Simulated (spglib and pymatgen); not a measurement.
## Li2BF5 in I4₁/amd

Space group I4₁/amd, origin choice 1 (No. 141); a = 5.254 Å, b = 5.254 Å, c = 12.106 Å, α = 90.00°, β = 90.00°, γ = 90.00°

```
atom  site  symmetry       x       y       z
----  ----  --------  ------  ------  ------
Li      8d     .2/m.  0.2500  0.0000  0.3750
B       4a      -4m2  0.0000  0.0000  0.0000
F       4b      -4m2  0.0000  0.0000  0.5000
F      16h       .m.  0.2217  0.0000  0.0666
```

The cell is strained by +2 % along [001]; perpendicular directions and fractional coordinates are kept.

**Question.** Which space group has the crystal after this change?

**Answer.** Tetragonal, point group 4/mmm (order 16, from 16), Pearson symbol tI32. Sites in one of the equivalent settings:

Space group I4₁/amd, origin choice 1 (No. 141); a = b = 5.2541 Å, c = 12.3485 Å, α = β = γ = 90.00°

| atom | site | symmetry | x | y | z |
|---|---|---|---|---|---|
| Li | 8d | .2/m. | 0.2500 | 0.0000 | 0.3750 |
| B | 4a | -4m2 | 0.0000 | 0.0000 | 0.0000 |
| F | 4b | -4m2 | 0.0000 | 0.0000 | 0.5000 |
| F | 16h | .m. | 0.2217 | 0.0000 | 0.0666 |

Structure: Materials Project mp-1188485, relaxed with DFT. Analysis: spglib and pymatgen, 0.01 Å.
